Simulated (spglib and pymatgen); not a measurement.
NdCrB4: a form to analyse

Data:

```xyz
24
Lattice="6.0358 0.0000 0.0000 0.0000 11.6740 0.0000 0.0000 0.0000 3.5491" Properties=species:S:1:pos:R:3 pbc="T T T"
Nd     3.7648     4.0691     0.0000
Nd     2.2710     7.6049     0.0000
Nd     0.7469     1.7679     0.0000
Nd     5.2889     9.9061     0.0000
Cr     3.7419     0.9068     0.0000
Cr     2.2939    10.7672     0.0000
Cr     0.7240     4.9302     0.0000
Cr     5.3118     6.7438     0.0000
B      4.6880     2.1187     1.7746
B      1.3478     9.5553     1.7746
B      1.6701     3.7183     1.7746
B      4.3657     7.9557     1.7746
B      5.1860     0.3820     1.7746
B      0.8498    11.2920     1.7746
B      2.1681     5.4550     1.7746
B      3.8677     6.2190     1.7746
B      5.3649     5.3049     1.7746
B      0.6709     6.3691     1.7746
B      2.3470     0.5321     1.7746
B      3.6888    11.1419     1.7746
B      5.8977     3.6329     1.7746
B      0.1381     8.0410     1.7746
B      2.8798     2.2040     1.7746
B      3.1560     9.4699     1.7746
```

Question: Reduce this cell to its standard setting and name the space group.

Answer: Orthorhombic, point group mmm, Pearson symbol oP24; the primitive cell holds 24 atoms. Sites, in one of the equivalent choices of origin:

Space group Pbam (No. 55); a = 6.036 Å, b = 11.674 Å, c = 3.549 Å, α = β = γ = 90.00°

| atom | site | symmetry | x | y | z |
|---|---|---|---|---|---|
| Nd | 4g | ..m | 0.1238 | 0.1514 | 0.0000 |
| Cr | 4g | ..m | 0.1200 | 0.4223 | 0.0000 |
| B | 4h | ..m | 0.2767 | 0.3185 | 0.5000 |
| B | 4h | ..m | 0.3592 | 0.4673 | 0.5000 |
| B | 4h | ..m | 0.3888 | 0.0456 | 0.5000 |
| B | 4h | ..m | 0.4771 | 0.1888 | 0.5000 |

Coordinates from mp-1190818 of the Materials Project (computed, not measured). Worked out with spglib and pymatgen to 0.01 Å.
